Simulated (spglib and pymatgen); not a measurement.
```cif
data_HfN2Ti
_chemical_formula_sum 'Hf1 Ti1 N2'
_space_group_name_H-M_alt 'P4/mmm'
_space_group_IT_number 123
_space_group_name_Hall '-P 4 2'
_cell_length_a 3.12539
_cell_length_b 3.12539
_cell_length_c 4.41479
_cell_angle_alpha 90.000
_cell_angle_beta 90.000
_cell_angle_gamma 90.000
loop_
_atom_site_label
_atom_site_type_symbol
_atom_site_symmetry_multiplicity
_atom_site_Wyckoff_symbol
_atom_site_fract_x
_atom_site_fract_y
_atom_site_fract_z
_atom_site_occupancy
Hf1 Hf 1 a 0.00000 0.00000 0.00000 1
Ti1 Ti 1 d 0.50000 0.50000 0.50000 1
N1 N 1 b 0.00000 0.00000 0.50000 1
N2 N 1 c 0.50000 0.50000 0.00000 1
```

**Question.** Decompose the zone-centre vibrations into irreducible representations and say which are IR or Raman active.

**Answer.** Point group 4/mmm, 4 atoms in the primitive cell, 12 modes. Γ = 4A2u + 4Eu. Acoustic: A2u + Eu. IR active: 3A2u + 3Eu. Raman active: none. Silent: none. (Labels as in phonopy's character tables, standard setting.)

Structure: Materials Project mp-1224257, relaxed with DFT. Worked out with spglib and pymatgen to 0.01 Å.
